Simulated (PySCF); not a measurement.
# Computed properties of (2R)-2-fluorobutan-1-ol (C₄H₉FO), SMILES CC[C@@H](F)CO

C4H9FO, SMILES CC[C@@H](F)CO. Coordinates come from a ωB97X-D3(BJ)/def2-SVP optimisation. The values are those of a single conformer. All values are computed for the isolated molecule unless a solvent is named; none is compared with measurement here.

**Structure.** All 39 harmonic modes at ωB97X-D3(BJ)/def2-SVP (PySCF) are real, so it is a minimum. With heavy atoms numbered as in [CH3:1][CH2:2][C@@H:3]([F:4])[CH2:5][OH:6], the shortest bond between them is C3–F4 at 1.391 Å and the longest C3–C5 at 1.527 Å.

**Vibrations.** The strongest infrared lines (harmonic, unscaled, degenerate partners summed) lie at 313 cm⁻¹ (134 km/mol, H 81 %), 1149 cm⁻¹ (55 km/mol, C 45 %, O 29 %, H 24 %), 1073 cm⁻¹ (52 km/mol, C 56 %, H 38 %). The softest mode is at 96 cm⁻¹ and the zero-point energy is 82.2 kcal/mol.

**Electronic structure.** HF/def2-TZVP (PySCF) places the frontier levels at -12.07 and 3.44 eV, a gap of 15.51 eV, and gives a dipole moment of 1.62 D and a mean polarisability of 51.1 bohr³. PBE/def2-TZVP (PySCF) at the same geometry gives -6.42 and -0.12 eV, so its gap is 9.21 eV narrower. An orbital gap is neither the optical nor the fundamental gap.

**Excitations.** TDDFT-B3LYP/def2-SVPD (PySCF) has S1 at 6.79 eV (183 nm, f = 0.005, weak); the most intense of the 10 singlets computed lies at 8.23 eV (f = 0.05). T1 (TDA) is at 6.50 eV. TDDFT-PBE/def2-SVPD (PySCF) puts S1 at 6.22 eV. No vertical singlet excitation falls in the visible range (under 3.1 eV).

**NMR.** GIAO shifts at PBE0/pcSseg-1 (PySCF) (non-relativistic, atoms alike by connectivity averaged): ¹³C from 14.2 to 99.0 ppm against TMS; ¹H from -0.1 to 4.1 ppm against TMS; ¹⁹F at -228.5 ppm against CFCl3.

**Solvation.** SMD-ωB97X/6-31G* (PySCF) gives -5.2 kcal/mol in water, -6.5 kcal/mol in acetone, -4.5 kcal/mol in benzene (1 M in both phases, gas-phase geometry); of these solvents acetone holds the molecule best.
